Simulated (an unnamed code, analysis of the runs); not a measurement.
**(CH2)8 chain with acetylide ends, between Pd (111) faces with adatoms**

Wanted: the relaxed junction, T(E), conductance and thermopower.

Method: DFT PBE, plane waves, PAW; relaxation of a junction, electrodes held but for their tips, in the first sound run; inputs show where later runs differ, in the unnamed code.

Most raw output is cut from this account.

### 1. Set-up

The cell holds 75 atoms: 47 Pd, 12 C and 16 H. Its edges and angles: a = 8.358 Å, b = 8.358 Å, c = 30.333 Å, α = 90.0°, β = 90.0°, γ = 60.0°. Electrodes: Pd (111) 3x3 face with an adatom; the apex atoms were set 17.003 Å apart; the free molecule is C#CCCCCCCCCC#C. Regions: lower lead, 28 atoms (28 Pd); bridge, 28 atoms (12 C and 16 H); upper lead, 19 atoms (19 Pd). The structure is stacked along c, and the current runs across the ab planes.

### 2. Relaxing the junction

The bridge and the electrodes' tips relax, while 45 atoms stay at the lead's spacing, so that the ends still repeat as a lead.

The input, input.yaml:

```yaml
crystal:
  lattice:
    - [8.3580021536, 0.0, 0.0]
    - [4.1790010768, 7.2382421899, 0.0]
    - [0.0, 0.0, 30.33266997]
  atoms:
    - { symbol: Pd, position: [0.833333333, 0.833333333, 0.0] }
    - { symbol: Pd, position: [0.833333333, 0.166666667, 0.0] }
    - { symbol: Pd, position: [0.833333333, 0.5, 0.0] }
    - { symbol: Pd, position: [0.166666667, 0.833333333, 0.0] }
    - { symbol: Pd, position: [0.166666667, 0.166666667, 0.0] }
    - { symbol: Pd, position: [0.166666667, 0.5, 0.0] }
    - { symbol: Pd, position: [0.5, 0.833333333, 0.0] }
    - { symbol: Pd, position: [0.5, 0.166666667, 0.0] }
[... 63 atom lines left out ...]
    - { symbol: Pd, position: [0.722222222, 0.055555556, 0.92500627] }
    - { symbol: Pd, position: [0.055555556, 0.388888889, 0.92500627] }
    - { symbol: Pd, position: [0.055555556, 0.722222222, 0.92500627] }
    - { symbol: Pd, position: [0.055555556, 0.055555556, 0.92500627] }
kpoints:
  mp_grid: { grid: [2, 2, 1] }
scf:
  occupations: { method: fermi_dirac, width: 0.1 }
hamiltonian:
  xc: pbe
relax:
  constraints:
    - { sites: [0, 1, 2, 3, 4, 5, 6, 7, 8, 9, 10, 11, 12, 13, 14, 15, 16, 17, 18, 19, 20, 21, 22, 23, 24, 25, 26, 57, 58, 59, 60, 61, 62, 63, 64, 65, 66, 67, 68, 69, 70, 71, 72, 73, 74] }
  f_tol: 0.05
  max_steps: 35
```

Launch:

```sh
$ dft run input.yaml --threads 16 --pin off --max-ram 61440MiB --backend cuda --events-out ev --progress --plain --runs-dir out
```

The job ended after 8 s (1 × NVIDIA GB200 with 16 threads of Arm Neoverse V2, shared host; peak memory 1.7 GiB; 24 s of CPU time).

Step by step:

```csv
step,energy less that of the first step (eV),largest force component (eV/Å)
1,0.0000,4.8258
2,-0.4514,1.0188
3,-0.5066,0.1633
4,-0.5103,0.0786
5,-0.5127,0.0913
6,-0.5151,0.0120
```

The atoms that moved most (Å):

```csv
atom,dx,dy,dz,length
H42,-0.056,0.049,-0.224,0.236
C29,0.081,0.009,-0.215,0.230
C40,0.004,-0.056,0.210,0.217
H55,0.068,-0.009,0.181,0.194
C38,0.093,-0.004,0.160,0.185
C31,-0.028,-0.018,-0.176,0.179
H45,-0.142,0.048,-0.090,0.174
C30,0.036,-0.003,-0.170,0.174
```

This step gave:

```yaml
energy_at_zero_smearing: -330976.2199 eV
```

The largest force component on a free atom ends at 0.012 eV/Å, under the limit of 0.05. The apex atoms end 17.10 Å apart, and their nearest bridge atoms lie at 1.93 Å (Pd–C) and 1.93 Å (Pd–C).

### 3. Transmission

This step: DFT PBE, plane waves, PAW; transmission of a junction between electrodes (unnamed code).

The cell is now read as a scatterer between two semi-infinite leads, named by two sites one period apart. The scattering states in its self-consistent potential are matched to the leads' states at each energy. A mesh across the current samples the surface zone of the faces.

The input, input.yaml:

```yaml
crystal:
  lattice:
    - [8.3580021536, 0.0, 0.0]
    - [4.1790010768, 7.2382421899, 0.0]
    - [0.0, 0.0, 30.33266997]
  atoms:
    - { symbol: Pd, position: [0.833333333, 0.833333333, 0.0] }
    - { symbol: Pd, position: [0.833333333, 0.166666667, 0.0] }
    - { symbol: Pd, position: [0.833333333, 0.5, 0.0] }
    - { symbol: Pd, position: [0.166666667, 0.833333333, 0.0] }
    - { symbol: Pd, position: [0.166666667, 0.166666667, 0.0] }
    - { symbol: Pd, position: [0.166666667, 0.5, 0.0] }
    - { symbol: Pd, position: [0.5, 0.833333333, 0.0] }
    - { symbol: Pd, position: [0.5, 0.166666667, 0.0] }
[... 63 atom lines left out ...]
    - { symbol: Pd, position: [0.722222222, 0.055555556, 0.92500627] }
    - { symbol: Pd, position: [0.055555556, 0.388888889, 0.92500627] }
    - { symbol: Pd, position: [0.055555556, 0.722222222, 0.92500627] }
    - { symbol: Pd, position: [0.055555556, 0.055555556, 0.92500627] }
kpoints:
  mp_grid: { grid: [4, 4, 1] }
scf:
  occupations: { method: fermi_dirac, width: 0.1 }
hamiltonian:
  xc: pbe
output:
  transmission: { leads: [[66, 8]], e_range: [-2.0, 2.0], de: 0.05, kmesh: [4, 4] }
  dos: { projected: true, e_range: [-5, 4] }
  write_potential: true
  write_density: true
  volumetric_format: npy
  elf: true
```

Wall time 1.8 min (1 × NVIDIA GB200 with 16 threads); peak memory 21 GiB.

Numbers from this step:

```yaml
energy_at_zero_smearing: -330976.1628 eV
transmission_at_the_energy_nearest_the_fermi_level_one_spin: 3.45e-4
step_of_the_lead_s_hamiltonian: 100.8 meV
channels_of_the_bulk_lead_one_spin_mean_over_the_mesh: 10.56
```

The transmission, one spin by energy, zero at the Fermi level:

```csv
energy (eV),"transmission, one spin"
-2.00,0.00231
-1.90,9.3e-4
-1.85,0.00182
-1.80,0.00155
-1.70,0.00137
-1.65,0.00167
-1.55,0.00130
-1.45,0.00137
-1.35,0.00161
-1.25,0.00130
-1.15,0.00269
-1.05,8.6e-4
-0.90,8.0e-4
-0.80,0.00219
-0.70,0.00330
-0.60,0.00262
-0.50,0.00218
-0.40,0.00204
-0.25,0.00107
-0.15,6.6e-4
-0.05,7.1e-4
0.00,3.5e-4
0.05,2.3e-4
0.15,1.1e-4
0.25,1.0e-5
0.40,3.2e-6
0.50,2.5e-6
0.60,1.9e-6
0.70,1.5e-6
0.80,1.2e-6
0.90,1.0e-6
1.05,8.7e-7
1.15,8.2e-7
1.25,7.9e-7
1.35,1.2e-6
1.45,6.0e-7
1.55,5.8e-7
1.70,6.3e-7
1.80,6.7e-7
1.90,7.2e-7
2.00,8.0e-7
```

Table of open channels of the lead, one spin by energy, zero at the Fermi level:

```csv
energy (eV),"open channels of the lead, one spin"
-2.00,17.9
-1.85,16.5
-1.70,16.8
-1.60,17
-1.45,19
-1.30,17.5
-1.15,17.4
-1.05,16.5
-0.90,15
-0.75,17.2
-0.60,15.4
-0.50,15.9
-0.35,17.8
-0.20,16.9
-0.05,12.2
0.00,10.6
0.05,10.2
0.20,6.44
0.35,4.19
0.50,4.94
0.60,4.94
0.75,5.69
0.90,5.69
1.05,5.69
1.15,5.81
1.30,5.81
1.45,5.81
1.60,5.81
1.70,6.56
1.85,6.56
2.00,6.56
```

Planar mean of the electrostatic potential energy, less the Fermi level against z:

```csv
z (Å),"planar mean of the electrostatic potential energy, less the Fermi level (eV)"
0,-18.0
1,0.499
2,-14.5
3,-4.06
4,-8.07
5,-10.6
6,3.08
7,3.52
8,5.04
9,4.97
10,4.24
11,3.16
12,2.80
13,3.67
14,2.44
15,4.20
16,2.56
17,3.17
18,3.44
19,2.65
20,4.66
21,4.65
22,4.40
23,4.50
24,2.88
25,-2.26
26,-15.8
27,0.892
28,-17.2
29,-0.439
30,-13.4
```

The transmission at the computed energy nearest the Fermi level is 3.5e-4. The value hangs on where a semilocal functional puts the molecule's levels, which is known only roughly. This chain holds gauche bonds, so it is not the stretched conformer. The lead's Hamiltonian steps by 100.8 meV, which the program calls too much for a lead.

### 4. Landauer integrals

This step: Landauer integrals over the computed T(E), interpolated linearly between its energies (analysis of the runs above).

Conductance and thermopower are moments of T(E) over the thermal window.

This step gave:

```
conductance at 300 K, interpolated from T(E) : 4.15e-4 G₀
```

T(E) held rigid; rough near sharp steps of T(E). Conductance at 300 K against shift of the leads' level:

```csv
shift of the leads' level (eV),conductance at 300 K (G₀)
-1.650,0.00149
-1.600,0.00143
-1.500,0.00127
-1.450,0.00133
-1.400,0.00140
-1.300,0.00133
-1.250,0.00159
-1.200,0.00211
-1.100,0.00171
-1.050,0.00111
-1.000,8.0e-4
-0.900,9.9e-4
-0.850,0.00152
-0.800,0.0022
-0.700,0.00300
-0.650,0.00282
-0.550,0.00237
-0.500,0.00220
-0.450,0.00208
-0.350,0.00182
-0.300,0.00148
-0.250,0.00113
-0.150,7.3e-4
-0.100,6.8e-4
-0.050,5.9e-4
0.050,2.8e-4
0.100,2.0e-4
0.150,1.3e-4
0.250,2.5e-5
0.300,1.0e-5
```

The two levels move by half the bias each and T(E) is held rigid. Current from the zero-bias T(E) against bias:

```csv
bias (V),current from the zero-bias T(E) (μA)
0.000,0
0.100,0.00327
0.200,0.00668
0.300,0.0100
0.400,0.0135
0.500,0.0175
0.600,0.0226
0.700,0.0291
0.800,0.0365
0.900,0.0445
1.000,0.0527
1.100,0.0616
1.200,0.0712
1.300,0.0817
1.400,0.0930
1.500,0.104
1.600,0.114
1.700,0.121
1.800,0.126
1.900,0.129
2.000,0.132
```

### 5. The open system

This step: DFT PBE, plane waves, PAW; transmission of a junction between electrodes; changed: output.transmission.kpoints = null, output.transmission.kmesh = [1, 1], scf.max_iter = 80 (unnamed code).

The input of the transmission run is made doubtful on purpose. The ELF is not written this time.

Edit input.yaml of step 3 so:

```diff
@@ -85,2 +85,3 @@
   occupations: { method: fermi_dirac, width: 0.1 }
+  max_iter: 80
 hamiltonian:
@@ -88,3 +89,3 @@
 output:
-  transmission: { leads: [[66, 8]], e_range: [-2.0, 2.0], de: 0.05, kmesh: [4, 4] }
+  transmission: { leads: [[66, 8]], e_range: [-2.0, 2.0], de: 0.05, kmesh: [1, 1] }
   dos: { projected: true, e_range: [-5, 4] }
@@ -93,2 +94 @@
   volumetric_format: npy
-  elf: true
```

The job ended after 14 s (1 × NVIDIA GB200 with 16 threads; peak memory 7.3 GiB).

Residual by cycle:

cycle, log10 residual and a bar from the least value:
```
        1        1.7 ##############################
        2        0.3 ##########################
        3       -0.1 ########################
        4       -0.8 ######################
        5       -1.5 ####################
        6       -2.4 #################
        8       -3.8 ############
        9       -4.3 ##########
       10       -5.2 #######
       11       -6.2 ####
       12       -6.7 ##
       13       -7.3
```

The run finished. A setting was moved off its sound value on purpose, so it serves as a test and not as the result.

The fault put into the input: one point across the current (output.transmission.kpoints = null and output.transmission.kmesh = [1, 1]).

Side by side:

```csv
quantity,this run,sound run,difference
"transmission at the energy nearest the Fermi level, one spin",3.761e-4,3.453e-4,3.1e-5
"channels of the bulk lead, one spin, mean over the mesh",13,10.562,2.44
```

One result that differs is the channels of the bulk lead, one spin, mean over the mesh, 13 against 10.6.

### 6. The molecule alone

This step: DFT PBE, plane waves, PAW; relaxed free molecule in a box (unnamed code).

System of this step: free molecule C#CCCCCCCCCC#C. The cell holds 30 atoms: 12 C and 18 H. Its edges and angles: a = 23.830 Å, b = 12.270 Å, c = 12.560 Å, α = 90.0°, β = 90.0°, γ = 90.0°. Vacuum lies along a, b and c.

The free, neutral molecule, closed with hydrogen where the bridge has an open valence and else unchanged, gives a gap to hold against the spacing of the resonances in T(E).

The input, input.yaml:

```yaml
crystal:
  lattice:
    - [23.83, 0.0, 0.0]
    - [0.0, 12.27, 0.0]
    - [0.0, 0.0, 12.56]
  atoms:
    - { symbol: C, position: [0.7690753802, 0.4420014674, 0.3941295457] }
    - { symbol: C, position: [0.7216370661, 0.4729721104, 0.4052989324] }
    - { symbol: C, position: [0.6635049415, 0.5109846762, 0.4186403035] }
    - { symbol: C, position: [0.6444407665, 0.4994006439, 0.5343518414] }
    - { symbol: C, position: [0.5860548845, 0.5469464233, 0.5553219036] }
    - { symbol: C, position: [0.5390159014, 0.4856981491, 0.4978845293] }
    - { symbol: C, position: [0.4813409465, 0.5306014678, 0.5287089476] }
    - { symbol: C, position: [0.4342297488, 0.4697029543, 0.4712256461] }
[... 18 atom lines left out ...]
    - { symbol: H, position: [0.3708292789, 0.5078096141, 0.5884987935] }
    - { symbol: H, position: [0.3350747098, 0.4607271105, 0.3582802548] }
    - { symbol: H, position: [0.3313836036, 0.3667481663, 0.464252479] }
    - { symbol: H, position: [0.1888375997, 0.5639398418, 0.5202832215] }
kpoints:
  mp_grid: { grid: [1, 1, 1] }
scf:
  occupations: { method: fixed }
hamiltonian:
  xc: pbe
relax:
  f_tol: 0.03
  max_steps: 40
output:
  eigenvalues: true
  write_potential: true
  write_density: true
  volumetric_format: npy
```

It took 4 s on 1 × NVIDIA GB200 with 16 threads; peak memory 1.6 GiB; 11 s of CPU time.

Relaxation path:

```csv
step,energy less that of the first step (eV),largest force component (eV/Å)
1,0.0000,1.2820
2,-0.0568,0.3060
3,-0.0644,0.1494
4,-0.0652,0.0371
5,-0.0660,0.0113
```

The atoms that moved most (Å):

```csv
atom,dx,dy,dz,length
H14,0.064,0.024,0.021,0.072
H30,-0.064,-0.011,-0.021,0.068
C12,-0.061,-0.014,-0.020,0.065
C11,-0.053,-0.020,-0.023,0.061
H13,0.032,-0.036,-0.036,0.060
C3,0.055,0.012,0.008,0.057
H15,0.031,0.045,-0.006,0.055
C1,0.033,-0.019,-0.033,0.051
```

The relaxed structure:

```cif
data_structure
_symmetry_space_group_name_H-M 'P 1'
_symmetry_Int_Tables_number 1
_cell_length_a 23.8300
_cell_length_b 12.2700
_cell_length_c 12.5600
_cell_angle_alpha 90.000
_cell_angle_beta 90.000
_cell_angle_gamma 90.000
_cell_volume 3672.47
loop_
_atom_site_label
_atom_site_type_symbol
_atom_site_fract_x
_atom_site_fract_y
_atom_site_fract_z
_atom_site_occupancy
C1 C 0.77048 0.44044 0.39149 1
C2 C 0.72291 0.47317 0.40277 1
C3 C 0.66582 0.51195 0.41929 1
C4 C 0.64598 0.49996 0.53557 1
C5 C 0.58726 0.54632 0.55590 1
C6 C 0.53950 0.48594 0.49958 1
C7 C 0.48137 0.53001 0.52834 1
C8 C 0.43326 0.47061 0.47237 1
C9 C 0.37540 0.51491 0.50210 1
C10 C 0.32740 0.45438 0.44510 1
C11 C 0.27197 0.49558 0.47271 1
C12 C 0.22642 0.53146 0.49715 1
H13 H 0.81251 0.41162 0.38136 1
H14 H 0.66321 0.59837 0.39553 1
H15 H 0.63743 0.46736 0.36549 1
H16 H 0.64719 0.41315 0.55762 1
H17 H 0.67652 0.54131 0.58730 1
H18 H 0.58639 0.63309 0.53279 1
H19 H 0.57935 0.54478 0.64234 1
H20 H 0.54166 0.39857 0.52004 1
H21 H 0.54497 0.49062 0.41254 1
H22 H 0.47939 0.61758 0.50874 1
H23 H 0.47542 0.52465 0.61529 1
H24 H 0.43907 0.47636 0.38539 1
H25 H 0.43528 0.38297 0.49172 1
H26 H 0.37281 0.60220 0.48247 1
H27 H 0.36901 0.50875 0.58869 1
H28 H 0.33331 0.46030 0.35820 1
H29 H 0.32956 0.36678 0.46433 1
H30 H 0.18614 0.56303 0.51864 1
```

Numbers from this step:

```yaml
homo_lumo_gap: 5.595 eV
```

The free molecule's gap is 5.60 eV. In the junction the levels shift and broaden, so this is a guide to their spacing and no more.

### 7. Outcome

```
HOMO-LUMO gap of the free, neutral molecule : 5.60 eV
conductance, PBE                            : 4.1e-4 G₀
```

The junction conducts 4.1e-4 G₀ at 300 K. Semilocal functionals put a molecule's frontier levels too near the Fermi level, so conductances off resonance usually come out too high. The energy step of 0.05 eV was too wide for the program's own thermal average, so the values at 300 K come from a linear interpolation of T(E) and are rough where T(E) is steep. The mesh of 4 × 4 points across the current is coarse: where the lead's channel count steps, T(E) can show bumps that belong to the mesh. Transport is coherent and elastic here: the atoms are frozen, so scattering by vibrations plays no part. The (CH2)8 chain with acetylide ends is not all-trans: 1 backbone bond is gauche, so it is another conformer than a stretched chain. In 2 runs the program finds the step of the lead's Hamiltonian too large, so longer leads may change the transmission. A junction with open d shells ran without spin, and none was tried there; atoms at the junction may want a moment.

[Logs are printed without paths, hosts, clocks, repeated set-up lines and the standing remarks that a program may print on its own settings, such as how far it seeks lower states.]

[Hosts, paths, dates, database ids (printed as entryN), source tags and the programs' standing remarks are cut or masked in the printed files.]
